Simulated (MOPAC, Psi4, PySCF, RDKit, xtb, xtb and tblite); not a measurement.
Two geometries of SMILES C#Cc1ccc(O)cc1, relaxed at GFN2-xTB with one dihedral held; other torsions can differ between them too.

Structure A

```
15

C      3.1728    -0.8513     1.4968
C      2.1181    -0.5530     1.0067
C      0.8755    -0.1984     0.4297
C      0.0621    -1.1729    -0.1511
C     -1.1481    -0.8282    -0.7126
C     -1.5690     0.4996    -0.7041
O     -2.7702     0.7966    -1.2687
C     -0.7620     1.4743    -0.1269
C      0.4505     1.1288     0.4357
H      4.0938    -1.1135     1.9250
H      0.3890    -2.2021    -0.1573
H     -1.7867    -1.5704    -1.1646
H     -2.9418     1.7433    -1.1969
H     -1.0884     2.5065    -0.1201
H      1.0760     1.8869     0.8835
```

Structure B

```
15

C     -3.1597    -0.8672     1.5076
C     -2.1117    -0.5593     1.0095
C     -0.8763    -0.2001     0.4197
C     -0.0709    -1.1718    -0.1725
C      1.1348    -0.8217    -0.7456
C      1.5463     0.5075    -0.7538
O      2.7580     0.8844    -1.2551
C      0.7521     1.4785    -0.1501
C     -0.4499     1.1285     0.4272
H     -4.0754    -1.1344     1.9443
H     -0.3927    -2.2028    -0.1725
H      1.7576    -1.5780    -1.2051
H      3.0280     0.2847    -1.9599
H      1.0974     2.5002    -0.1450
H     -1.0695     1.8824     0.8897
```

Q: Which is lower in energy at the level Psi4 with PBE0-D3(BJ)/def2-SVP // GFN2-xTB, and by how much?

A: A is lower, by 1.16 kcal/mol (dihedral C5–C6–O7–H13: 180° in A, 30° in B).

E(B) − E(A) in kcal/mol at the other levels, on the same two geometries: GFN2-xTB (xtb and tblite) 1.32; MMFF94 // GFN2-xTB (RDKit) 0.96; PBE0/def2-SVP // GFN2-xTB (Psi4) 1.16; PBE/def2-SVP // GFN2-xTB (Psi4) 1.28; PBE-D3(BJ)/def2-SVP // GFN2-xTB (Psi4) 1.28; UFF // GFN2-xTB (RDKit) 1.28; PM7, restricted, heats of formation // GFN2-xTB (MOPAC) 0.70; AM1, restricted, heats of formation // GFN2-xTB (MOPAC) 0.61; GFN1-xTB // GFN2-xTB (xtb) 1.05; restricted B3LYP/6-31G*, spherical d, density fitting // GFN2-xTB (PySCF) 1.07; restricted Hartree-Fock/3-21G, density fitting // GFN2-xTB (PySCF) 0.79; restricted Hartree-Fock/6-31G*, spherical d, density fitting // GFN2-xTB (PySCF) 0.83; restricted BP86/6-31G*, spherical d, density fitting // GFN2-xTB (PySCF) 1.19.
